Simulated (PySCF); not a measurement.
Gas-phase reaction: 3 SiHCl₃ + 2 SiH₃ → SiHCl + 4 SiH₂Cl₂

Method: PySCF energies plus ideal-gas RRHO corrections (1 bar). † marks an energy on the PBE0/def2-TZVP geometry and frequencies; other levels use their own. CCSD(T) freezes the core. 6-31G* has spherical d functions here. Open shells (unrestricted): SiH₃ (multiplicity 2); the rest are closed-shell singlets. SiHCl: computed as isolated molecules; such fragments, hydroxides, amides, oligomers or adducts are transient or little studied in the gas. CCSD(T) isn't extrapolated to the basis-set limit.

```csv
level,"ΔH°(298 K), kJ"
BLYP/def2-TZVP†,-129
CCSD(T)/def2-TZVPP†,___
HF/6-31G*,-81
HF/def2-TZVP†,___
M06-2X/def2-TZVP†,___
PBE/def2-TZVP†,-102
PBE0/def2-QZVP†,___
PBE0/def2-SVP†,-85
PBE0/def2-TZVP,-96
ωB97M-V/def2-TZVP†,-130
```

Q: Complete the blanks.

A: 
- CCSD(T)/def2-TZVPP†, ΔH°(298 K), kJ: -115
- HF/def2-TZVP†, ΔH°(298 K), kJ: -67
- M06-2X/def2-TZVP†, ΔH°(298 K), kJ: -116
- PBE0/def2-QZVP†, ΔH°(298 K), kJ: -98
